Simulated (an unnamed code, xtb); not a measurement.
System: AlF (charge 0, triplet). This is an excited triplet: at this geometry the singlet lies 3.28 eV lower at CCSD(T)/CBS(aug-cc-pV(T+d)Z,aug-cc-pV(Q+d)Z). SMILES: [F][Al]
Structure (B3LYP-D3(BJ)/def2-TZVP (unnamed code) minimum search):
```
Al
F 1 1.6659
```
Charge 0, spin multiplicity 3.

Harmonic wavenumbers from GFN2-xTB (xtb, at its own minimum), cm⁻¹: 693.

Problem. Give the harmonic wavenumbers at B3LYP-D3(BJ)/def2-TZVP (unnamed code, finite differences of forces, unscaled).

Solution. 796 cm⁻¹. Zero-point energy 1.1 kcal/mol.

Problem. From these and the geometry, give the ideal-gas thermochemistry at 298.15 K and 1 atm (rigid rotor, harmonic oscillator).

Solution. Point group C∞v, rotational symmetry number 1. Rotational constants 16.33, 16.33 GHz. S(trans) 37.40, S(rot) 13.79, S(vib) 0.21, S(elec, spin only) 2.18, S 53.6 cal/(mol K). H(298) - H(0) 2.12 kcal/mol; G - E(el) -12.7 kcal/mol.
